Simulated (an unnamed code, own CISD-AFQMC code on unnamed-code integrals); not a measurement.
H2AlO, SMILES `[OH][AlH-]` (excited triplet; H–O–Al–H torsion 97°) (charge -1, multiplicity 3). This triplet is an excited state, 1.06 eV above the relaxed singlet at the level composite: frozen-core CCSD(T) with HF/aug-cc-pVQZ and the correlation energy extrapolated as X^-3 from aug-cc-pVTZ and aug-cc-pVQZ, plus phaseless AFQMC minus CCSD(T) in aug-cc-pVDZ // B3LYP-D3(BJ)/def2-TZVPD (unnamed code).

Z-matrix (Å, degrees):
```
Al
O 1 1.7858
H 2 0.9594 1 111.95
H 1 1.6270 2 117.54 3 -96.69
```
Charge -1, spin multiplicity 3.

Frozen-core correlation energies in aug-cc-pVDZ at a geometry from B3LYP-D3(BJ)/def2-TZVPD, on an HF energy of -317.95896 Ha (<S^2> = 2.00). Wave-function levels are from the unnamed code, the walk from an own CISD-AFQMC code on the unnamed code integrals (time step 0.005/Ha, trial state from CCSD amplitudes, largest double 0.03).

| level | correlation energy (mHa) |
|---|---|
| MP2 | -268.7 |
| CCSD | -285.2 |
| CCSD(T) | -293.7 |

### Question
What correlation energy does phaseless AFQMC give, and where does it lie among these levels?

### Answer
-295.2 ± 0.3 mHa (one standard error). AFQMC minus each level: MP2 -26.4 mHa, CCSD -10.0 mHa, CCSD(T) -1.5 mHa.
